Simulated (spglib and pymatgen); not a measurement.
Space group P4/mnc (No. 128); a = b = 10.425 Å, c = 5.460 Å, α = β = γ = 90.00°

```json
[
 {"atom": "Yb", "site": "8h", "symmetry": "m..", "x": "0.2354", "y": "0.0708", "z": "0.0000"},
 {"atom": "Fe", "site": "8h", "symmetry": "m..", "x": "0.3542", "y": "0.3772", "z": "0.0000"},
 {"atom": "Fe", "site": "4d", "symmetry": "2.22", "x": "0.0000", "y": "0.5000", "z": "0.2500"},
 {"atom": "Si", "site": "8g", "symmetry": "..2", "x": "0.1777", "y": "0.3223", "z": "0.2500"},
 {"atom": "Si", "site": "4e", "symmetry": "4..", "x": "0.0000", "y": "0.0000", "z": "0.2671"},
 {"atom": "Si", "site": "8h", "symmetry": "m..", "x": "0.4760", "y": "0.1829", "z": "0.0000"}
]
```

Q: Which lines does a powder of this crystal give with neutron radiation (λ = 1.5401 Å)?

A: Simulated powder pattern, neutron, λ = 1.5401 Å (kinematic, ideal powder, no thermal factors, coherent scattering alone; the 30 strongest lines at most, above 1 %, up to 2θ = 90°):

| 2θ (°) | d (Å) | I/Imax (%) | hkl |
|---|---|---|---|
| 27.02 | 3.297 | 23 | (310) |
| 31.67 | 2.822 | 77 | (311) |
| 32.77 | 2.730 | 25 | (002) |
| 35.01 | 2.560 | 19 | (112) |
| 35.46 | 2.528 | 34 | (410) |
| 38.16 | 2.356 | 37 | (212) |
| 38.58 | 2.331 | 47 | (420) |
| 39.22 | 2.294 | 84 | (411) |
| 41.10 | 2.194 | 100 | (222) |
| 42.10 | 2.144 | 26 | (421) |
| 46.58 | 1.948 | 25 | (431)+(501) |
| 49.88 | 1.826 | 48 | (332) |
| 49.93 | 1.825 | 20 | (521) |
| 53.90 | 1.699 | 23 | (531) |
| 56.19 | 1.635 | 26 | (611) |
| 57.81 | 1.593 | 27 | (313) |
| 62.85 | 1.477 | 44 | (413) |
| 63.39 | 1.466 | 34 | (602) |
| 64.82 | 1.437 | 50 | (701) |
| 66.83 | 1.398 | 24 | (542) |
| 68.69 | 1.365 | 42 | (004) |
| 74.13 | 1.278 | 31 | (642) |
| 75.05 | 1.264 | 22 | (820) |
| 77.63 | 1.229 | 24 | (660) |
| 79.75 | 1.201 | 19 | (414) |
| 80.59 | 1.191 | 18 | (831) |
| 81.22 | 1.183 | 22 | (751) |
| 81.65 | 1.178 | 29 | (424) |
| 82.44 | 1.169 | 20 | (742)+(812) |
| 83.85 | 1.153 | 33 | (703) |

Coordinates from mp-1198337 of the Materials Project (computed, not measured). Worked out with spglib and pymatgen to 0.01 Å.
